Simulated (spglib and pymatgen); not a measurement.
Space group Amm2 (No. 38); a = 4.274 Å, b = 17.464 Å, c = 5.425 Å, α = β = γ = 90.00°

```
atom  site  symmetry       x       y       z
----  ----  --------  ------  ------  ------
Ce      4e       m..  0.5000  0.1243  0.4955
P       2a       mm2  0.0000  0.0000  0.2237
Pt      4d       m..  0.0000  0.1097  0.0009
Pt      4d       m..  0.0000  0.2530  0.2367
Pt      4e       m..  0.5000  0.2993  0.4933
Pt      2b       mm2  0.5000  0.5000  0.5053
Pt      2a       mm2  0.0000  0.0000  0.6318
```

All Pt atoms are moved by 0.15 Å along [111], the rest is kept.

Task: Which space group has the crystal after this change?

Result: Triclinic, point group 1 (order 1, from 4), Pearson symbol aP11. Sites in one of the equivalent settings:

Space group P1 (No. 1); a = 4.2744 Å, b = 5.4246 Å, c = 9.1434 Å, α = 107.26°, β = 90.00°, γ = 90.00°

| atom | site | symmetry | x | y | z |
|---|---|---|---|---|---|
| Ce | 1a | 1 | 0.5000 | 0.3803 | 0.7514 |
| Ce | 1a | 1 | 0.5000 | 0.6288 | 0.2486 |
| P | 1a | 1 | 0.0000 | 0.7763 | 0.0000 |
| Pt | 1a | 1 | 0.0080 | 0.8894 | 0.7966 |
| Pt | 1a | 1 | 0.0080 | 0.1088 | 0.2354 |
| Pt | 1a | 1 | 0.0080 | 0.5103 | 0.5099 |
| Pt | 1a | 1 | 0.0080 | 0.0163 | 0.5220 |
| Pt | 1a | 1 | 0.5080 | 0.8060 | 0.6145 |
| Pt | 1a | 1 | 0.5080 | 0.2075 | 0.4175 |
| Pt | 1a | 1 | 0.5080 | 0.9947 | 0.0160 |
| Pt | 1a | 1 | 0.0080 | 0.3682 | 0.0160 |

The structure is the DFT-relaxed one (GGA, GGA+U or r2SCAN) of Materials Project entry mp-1102498. Analysis: spglib and pymatgen, 0.01 Å.
